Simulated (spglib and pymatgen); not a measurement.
NaZn$_{2}$P$_{2}$HO$_{8}$ in P-1

Space group P-1 (No. 2); a = 5.182 Å, b = 8.738 Å, c = 8.970 Å, α = 96.99°, β = 100.25°, γ = 106.34°

```csv
atom,site,symmetry,x,y,z
Na,2i,1,0.4077,0.1866,0.6884
Zn,2i,1,0.2224,0.1132,0.2576
Zn,2i,1,0.6761,0.3824,0.1076
H,2i,1,0.0780,0.5691,0.3786
P,2i,1,0.0927,0.2508,0.9396
P,2i,1,0.1578,0.7542,0.5831
O,2i,1,0.1893,0.7289,0.0491
O,2i,1,0.7256,0.6146,0.1291
O,2i,1,0.0598,0.0893,0.8365
O,2i,1,0.5877,0.0970,0.3458
O,2i,1,0.1331,0.6167,0.6790
O,2i,1,0.2021,0.6847,0.4195
O,2i,1,0.1073,0.1966,0.4431
O,2i,1,0.2754,0.2615,0.1053
```

### Question
Expand the sites to the full conventional cell.

### Answer
28 atoms, in fractional coordinates:

```
atom       x       y       z
----  ------  ------  ------
Na    0.4077  0.1866  0.6884
Na    0.5923  0.8134  0.3116
Zn    0.2224  0.1132  0.2576
Zn    0.7776  0.8868  0.7424
Zn    0.3239  0.6176  0.8924
Zn    0.6761  0.3824  0.1076
H     0.0780  0.5691  0.3786
H     0.9220  0.4309  0.6214
P     0.0927  0.2508  0.9396
P     0.9073  0.7492  0.0604
P     0.1578  0.7542  0.5831
P     0.8422  0.2458  0.4169
O     0.1893  0.7289  0.0491
O     0.8107  0.2711  0.9509
O     0.2744  0.3854  0.8709
O     0.7256  0.6146  0.1291
O     0.0598  0.0893  0.8365
O     0.9402  0.9107  0.1635
O     0.4123  0.9030  0.6542
O     0.5877  0.0970  0.3458
O     0.1331  0.6167  0.6790
O     0.8669  0.3833  0.3210
O     0.2021  0.6847  0.4195
O     0.7979  0.3153  0.5805
O     0.1073  0.1966  0.4431
O     0.8927  0.8034  0.5569
O     0.2754  0.2615  0.1053
O     0.7246  0.7385  0.8947
```

Coordinates from mp-24001 of the Materials Project (computed, not measured). (spglib and pymatgen; tolerance 0.01 Å.)
